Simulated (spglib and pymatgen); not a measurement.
Space group C2/c (No. 15); a = 12.3568 Å, b = 13.0348 Å, c = 6.9974 Å, α = γ = 90.00°, β = 113.54°

```json
[
 {"atom": "K", "site": "4e", "symmetry": "2", "x": "0.0000", "y": "0.0108", "z": "0.7500"},
 {"atom": "K", "site": "4b", "symmetry": "-1", "x": "0.0000", "y": "0.5000", "z": "0.0000"},
 {"atom": "Mn", "site": "8f", "symmetry": "1", "x": "0.2214", "y": "0.1598", "z": "0.1310"},
 {"atom": "Mn", "site": "4e", "symmetry": "2", "x": "0.0000", "y": "0.2597", "z": "0.2500"},
 {"atom": "As", "site": "8f", "symmetry": "1", "x": "0.2381", "y": "0.1153", "z": "0.6211"},
 {"atom": "As", "site": "4e", "symmetry": "2", "x": "0.0000", "y": "0.7213", "z": "0.2500"},
 {"atom": "O", "site": "8f", "symmetry": "1", "x": "0.1549", "y": "0.1646", "z": "0.3794"},
 {"atom": "O", "site": "8f", "symmetry": "1", "x": "0.1857", "y": "0.0050", "z": "0.1271"},
 {"atom": "O", "site": "8f", "symmetry": "1", "x": "0.4591", "y": "0.2948", "z": "0.0279"},
 {"atom": "O", "site": "8f", "symmetry": "1", "x": "0.1179", "y": "0.3836", "z": "0.3350"},
 {"atom": "O", "site": "8f", "symmetry": "1", "x": "0.2801", "y": "0.3133", "z": "0.1874"},
 {"atom": "O", "site": "8f", "symmetry": "1", "x": "0.3911", "y": "0.1355", "z": "0.2236"}
]
```

Problem. Which lines does a powder of this crystal give with neutron radiation (λ = 1.5401 Å)?

Solution. Simulated powder pattern, neutron, λ = 1.5401 Å (kinematic, ideal powder, no thermal factors, coherent scattering alone; the 30 strongest lines at most, above 1 %, up to 2θ = 90°):

```tsv
2θ (°)	d (Å)	I/Imax (%)	hkl
19.62	4.519	88	(111)
21.19	4.188	61	(-2 2 1)
23.05	3.854	45	(-3 1 1)
24.20	3.674	65	(-1 3 1)
26.55	3.354	32	(-1 1 2)
28.33	3.147	27	(221)
32.05	2.789	74	(-4 2 1)
35.22	2.545	30	(-3 3 2)
35.29	2.541	34	(150)
36.82	2.438	23	(-1 5 1)
37.03	2.425	51	(-5 1 1)
37.29	2.409	23	(202)
37.98	2.366	47	(-2 4 2)
38.13	2.357	100	(132)
39.85	2.259	31	(222)
40.20	2.241	27	(-4 4 1)
40.36	2.232	34	(510)
42.23	2.138	27	(440)
43.16	2.094	26	(-4 4 2)
47.92	1.896	23	(-2 4 3)
52.68	1.735	35	(-2 0 4)
70.36	1.337	54	(-1 9 2)
70.82	1.329	55	(-1 1 5)
71.94	1.311	23	(-6 2 5)
73.50	1.287	23	(192)+(642)
74.83	1.267	21	(-6 8 2)
78.68	1.215	41	(-9 5 2)
79.25	1.207	31	(732)
79.29	1.207	27	(482)
88.59	1.103	23	(-10 4 4)+(-1 1 6)
```

The structure is the DFT-relaxed one (GGA, GGA+U or r2SCAN) of Materials Project entry mp-1195778. Analysis: spglib and pymatgen, 0.01 Å.
